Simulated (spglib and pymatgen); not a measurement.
```cif
data_Er4F24Na4Rb8
_chemical_formula_sum 'Rb8 Na4 Er4 F24'
_space_group_name_H-M_alt 'Fm-3m'
_space_group_IT_number 225
_space_group_name_Hall '-F 4 2 3'
_cell_length_a 8.95971
_cell_length_b 8.95971
_cell_length_c 8.95971
_cell_angle_alpha 90.000
_cell_angle_beta 90.000
_cell_angle_gamma 90.000
loop_
_atom_site_label
_atom_site_type_symbol
_atom_site_symmetry_multiplicity
_atom_site_Wyckoff_symbol
_atom_site_fract_x
_atom_site_fract_y
_atom_site_fract_z
_atom_site_occupancy
Rb1 Rb 8 c 0.25000 0.25000 0.25000 1
Na1 Na 4 a 0.00000 0.00000 0.00000 1
Er1 Er 4 b 0.50000 0.50000 0.50000 1
F1 F 24 e 0.00000 0.00000 0.25902 1
```

Question: Which lines does a powder of this crystal give with Cu Kα radiation (λ = 1.54184 Å)?

Answer: Simulated powder pattern, Cu Kα, λ = 1.54184 Å (kinematic, ideal powder, no thermal factors, no anomalous dispersion; the 30 strongest lines at most, above 1 %, up to 2θ = 90°):

| 2θ (°) | d (Å) | I/Imax (%) | hkl |
|---|---|---|---|
| 17.14 | 5.173 | 45 | (111) |
| 19.82 | 4.480 | 3.8 | (200) |
| 28.17 | 3.168 | 100 | (220) |
| 33.16 | 2.701 | 25 | (311) |
| 34.68 | 2.586 | 3.6 | (222) |
| 40.26 | 2.240 | 42 | (400) |
| 44.06 | 2.055 | 10 | (331) |
| 45.26 | 2.003 | 1.8 | (420) |
| 49.86 | 1.829 | 42 | (422) |
| 53.11 | 1.724 | 10 | (511)+(333) |
| 58.25 | 1.584 | 26 | (440) |
| 61.20 | 1.514 | 9.9 | (531) |
| 65.94 | 1.417 | 19 | (620) |
| 68.70 | 1.366 | 3.2 | (533) |
| 73.19 | 1.293 | 8.3 | (444) |
| 75.83 | 1.255 | 5.4 | (551)+(711) |
| 80.16 | 1.197 | 22 | (642) |
| 82.74 | 1.166 | 5.7 | (731)+(553) |
| 87.00 | 1.120 | 3.9 | (800) |
| 89.54 | 1.095 | 1.3 | (733) |

Structure: Materials Project mp-13815, relaxed with DFT. Worked out with spglib and pymatgen to 0.01 Å.
